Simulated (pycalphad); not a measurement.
An equivalent pycalphad script:

```python
from pycalphad import Database, equilibrium, calculate, variables as v
import numpy as np
db = Database('COST507.tdb')
comps = ['AL', 'SN', 'VA']
phases = ['BCT_A5', 'FCC_A1', 'LIQUID']
eq = equilibrium(db, comps, phases, {v.X('SN'): 0.0718, v.T: np.arange(1100, 349, -40), v.P: 101325, v.N: 1}, output=['HM', 'SM'])
```

CALPHAD calculation (pycalphad, COST 507 light-alloy database (1999)), 1 atm. These are 1990s assessments: newer ones move some temperatures and phases. Amounts are mole fractions of atoms.

Results at three of the temperatures:

```
T = 980.00 K, P = 101325 Pa, N = 1 mol of atoms
G = -44435 J/mol, H = 31459 J/mol, S = 77.44 J/(mol K)  (SER reference)
chemical potentials (J/mol): Al -41691, Sn -79909
phase             fraction      x(Al)      x(Sn)
LIQUID              1.0000     0.9282     0.0718
```

```
T = 860.00 K, P = 101325 Pa, N = 1 mol of atoms
G = -35603 J/mol, H = 18490 J/mol, S = 62.90 J/(mol K)  (SER reference)
chemical potentials (J/mol): Al -33556, Sn -62069
phase             fraction      x(Al)      x(Sn)
FCC_A1              0.8028     0.9979     0.0021
LIQUID              0.1972     0.6443     0.3557
```

```
T = 540.00 K, P = 101325 Pa, N = 1 mol of atoms
G = -18231 J/mol, H = 6898 J/mol, S = 46.54 J/(mol K)  (SER reference)
chemical potentials (J/mol): Al -17283, Sn -30484
phase             fraction      x(Al)      x(Sn)
FCC_A1              0.9260     0.9999   8.07e-05
LIQUID              0.0740     0.0310     0.9690
```

Changes of the phase set, refined by bisection:

```csv
T (°C),phases above,phases below
624.3,LIQUID,FCC_A1 + LIQUID
229.2,FCC_A1 + LIQUID,BCT_A5 + FCC_A1
```

FCC_A1 is fcc; BCT_A5 is bct (Sn).
